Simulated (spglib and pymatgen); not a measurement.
Space group P2₁/c (No. 14); a = 5.5183 Å, b = 5.9411 Å, c = 9.5836 Å, α = γ = 90.00°, β = 123.94°

```json
[
 {"atom": "Na", "site": "2a", "symmetry": "-1", "x": "0.0000", "y": "0.0000", "z": "0.0000"},
 {"atom": "Nd", "site": "4e", "symmetry": "1", "x": "0.2249", "y": "0.5715", "z": "0.2465"},
 {"atom": "Os", "site": "2d", "symmetry": "-1", "x": "0.5000", "y": "0.0000", "z": "0.5000"},
 {"atom": "O", "site": "4e", "symmetry": "1", "x": "0.2655", "y": "0.2815", "z": "0.4316"},
 {"atom": "O", "site": "4e", "symmetry": "1", "x": "0.6127", "y": "0.4500", "z": "0.2324"},
 {"atom": "O", "site": "4e", "symmetry": "1", "x": "0.8451", "y": "0.3254", "z": "0.0514"}
]
```

Task: Decompose the zone-centre vibrations into irreducible representations and say which are IR or Raman active.

Result: Point group 2/m, 20 atoms in the primitive cell, 60 modes. Γ = 12Ag + 12Bg + 18Au + 18Bu. Acoustic: Au + 2Bu. IR active: 17Au + 16Bu. Raman active: 12Ag + 12Bg. Silent: none. (Labels as in phonopy's character tables, standard setting.)

Coordinates from mp-22329 of the Materials Project (computed, not measured). Analysis: spglib and pymatgen, 0.01 Å.
